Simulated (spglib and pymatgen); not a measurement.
# Sr₇Nb₆O₂₁: a form to analyse

Space group R-3, hexagonal axes (No. 148); a = b = 5.7178 Å, c = 48.8283 Å, α = β = 90.00°, γ = 120.00°

| atom | site | symmetry | x | y | z |
|---|---|---|---|---|---|
| Sr | 6c | 3. | 0.0000 | 0.0000 | 0.1527 |
| Sr | 6c | 3. | 0.0000 | 0.0000 | 0.2323 |
| Sr | 6c | 3. | 0.0000 | 0.0000 | 0.3840 |
| Sr | 3a | -3. | 0.0000 | 0.0000 | 0.0000 |
| Nb | 6c | 3. | 0.0000 | 0.0000 | 0.0729 |
| Nb | 6c | 3. | 0.0000 | 0.0000 | 0.4572 |
| Nb | 6c | 3. | 0.0000 | 0.0000 | 0.3094 |
| O | 18f | 1 | 0.2145 | 0.3396 | 0.0937 |
| O | 18f | 1 | 0.4346 | 0.0004 | 0.1406 |
| O | 18f | 1 | 0.3273 | 0.1380 | 0.0472 |
| O | 9e | -1 | 0.0000 | 0.5000 | 0.0000 |

Task: List the strongest reflections for neutron radiation (λ = 1.5401 Å).

Result: Simulated powder pattern, neutron, λ = 1.5401 Å (kinematic, ideal powder, no thermal factors, coherent scattering alone; the 30 strongest lines at most, above 1 %, up to 2θ = 90°):

```tsv
2θ (°)	d (Å)	I/Imax (%)	hkl
23.10	3.845	14	(0 1 -1 8)
29.82	2.993	23	(1 0 -1 13)
31.25	2.859	14	(1 1 -2 0)
35.45	2.529	9.5	(2 -1 -1 9)+(1 1 -2 9)
37.43	2.400	10	(2 0 -2 5)
38.44	2.339	6.6	(1 1 -2 12)+(2 -1 -1 12)
38.68	2.325	18	(0 0 0 21)
39.22	2.294	34	(2 0 -2 8)
43.74	2.067	100	(0 2 -2 13)
47.22	1.923	17	(0 2 -2 16)
50.54	1.804	12	(2 -1 -1 21)+(1 1 -2 21)
52.02	1.756	14	(0 1 -1 26)
54.73	1.675	19	(3 -1 -2 13)+(2 1 -3 13)
55.62	1.651	13	(3 0 -3 0)
61.95	1.496	25	(2 0 -2 26)
65.19	1.429	55	(2 2 -4 0)
67.16	1.392	28	(2 0 -2 29)
68.24	1.373	9.3	(1 3 -4 1)+(4 -3 -1 1)
70.16	1.340	6.5	(3 1 -4 8)+(4 -1 -3 8)
71.02	1.326	15	(3 -2 -1 26)+(1 2 -3 26)
73.31	1.290	9.0	(1 3 -4 13)+(4 -3 -1 13)
76.61	1.242	6.4	(0 2 -2 34)
78.45	1.218	18	(4 -2 -2 21)+(2 2 -4 21)
78.80	1.213	6.3	(0 4 -4 8)
80.08	1.197	8.4	(3 1 -4 20)+(4 -1 -3 20)
81.83	1.176	31	(4 0 -4 13)
82.96	1.163	9.6	(0 0 0 42)
84.33	1.147	6.1	(4 0 -4 16)
84.36	1.147	17	(2 -1 -1 39)+(1 1 -2 39)
88.00	1.109	14	(3 1 -4 26)+(4 -1 -3 26)
```

The structure is the DFT-relaxed one (GGA, GGA+U or r2SCAN) of Materials Project entry mp-541049. Worked out with spglib and pymatgen to 0.01 Å.
